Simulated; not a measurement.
Worked example: self-consistent single point of a sheet of SnTe (4 atoms in the cell) in the unnamed code.

Level of theory: BLYP, default PAW files made with PBE (plane waves; the unnamed code).

```xyz
4
Lattice="4.2833 0.0000 0.0000 -2.1417 3.7095 0.0000 0.0000 0.0000 19.4906" Properties=species:S:1:pos:R:3 pbc="T T T"
Sn     2.1744     1.2206     8.2951
Sn     2.1356     1.2455    11.2007
Te    -0.0331     2.4651     7.0048
Te     0.0064     2.4877    12.4806
```

Reference input (self-consistent single point, DFT, PBEsol, plane waves, default PAW files made with PBE): kpoints.mp_grid.grid = 7 7 1; hamiltonian.xc = pbesol; hamiltonian.pseudopotentials = {kind: paw} (the program's default PAW files); scf.occupations.method = cold; scf.occupations.width = 0.272 eV. This run's input differs from it in these lines:

Input for the unnamed code:
```diff
@@ -13,3 +13,3 @@
 hamiltonian:
-  xc: pbesol
+  xc: blyp
   pseudopotentials: { kind: paw }
```

Output, abridged:

```
SCF iter   1: F=—  HF=-26075.021324 eV  |F-HF|=—  |Δ(HF+E_count)|=         —  Δρ=4.77e-3  dr2=2.53e-1  ethr=1.77e-3  ⟨swp⟩=7.2  Hψ=4120  notcnv=0
all-band conjugate gradients solve this SCF's bands
preconditioner: auto → LDOS
SCF iter   2: F=—  HF=-26074.992484 eV  |F-HF|=—  |Δ(HF+E_count)|=   2.88e-2  S|Δr|=    0.00e0  Δρ=3.24e-3  dr2=5.05e-2  ethr=4.21e-4  ⟨swp⟩=2.2  Hψ=1879  notcnv=0  defer=22
   [... lines left out ...]
SCF iter   6: F=—  HF=-26074.981946 eV  |F-HF|=—  |Δ(HF+E_count)|=   7.22e-5  S|Δr|=    0.00e0  Δρ=2.99e-5  dr2=3.64e-6  ethr=9.60e-8  ⟨swp⟩=3.0  Hψ=2101  notcnv=0  defer=19
SCF iter   7: F=—  HF=-26074.981946 eV  |F-HF|=—  |Δ(HF+E_count)|=   3.80e-7  S|Δr|=    0.00e0  Δρ=7.91e-6  dr2=2.25e-7  ethr=6.07e-9  ⟨swp⟩=2.0  Hψ=1589  notcnv=0  defer=19
SCF iter   8: F=-26074.981946 eV  HF=-26074.981946 eV  |F-HF|=5.99e-9  |Δ(HF+E_count)|=   1.92e-7  S|Δr|=    0.00e0  Δρ=2.68e-6  dr2=3.37e-8  ethr=1.67e-10  ⟨swp⟩=14.2  Hψ=4514  notcnv=0
SCF 1 converged in 8 iterations: F = -26074.981946 eV  dr2 = 3.37e-8
Stability not checked (fill_not_monotonic)
Free energy (F): -26074.981946 eV
Internal energy: -26074.977596 eV  (E = F + TS)
E sigma→0 (E₀):  -26074.980496 eV
Entropy (-TS):   -0.004350 eV (-1.087 meV/atom)
Fermi energy:    1.871061 eV
--- Forces (eV/Å), atoms counted from 1 ---
  atom   1  Sn    -0.41601491     0.01656119     0.43739896
  atom   2  Sn     0.08136486     0.05115850    -0.46487577
  atom   3  Te     0.41812283    -0.04360264    -2.22828954
  atom   4  Te    -0.08347587    -0.02411841     2.25576623
--- Stress (GPa, compression-positive) ---
        5.181510       0.263343      -0.337605
        0.263343       5.305470       0.053784
       -0.337606       0.053784       5.673252
  P = ⅓ Tr σ = 5.3867 GPa (53.867 kbar)
  The stress holds the Pulay correction. Without it, at fixed plane waves, as pw.x and ABINIT print it: P = 5.3739 GPa
```

The run converged in 8 iterations. Against the reference run the largest force goes from 1.565 to 2.268 eV/Å.

The starting cell was generated: these elements placed on a structure prototype, without a prior relaxation; it need not be a known phase or ordering of this composition. Its atoms were displaced at random. Spin-orbit coupling is off. Forces in this geometry exceed 1 eV/Å.
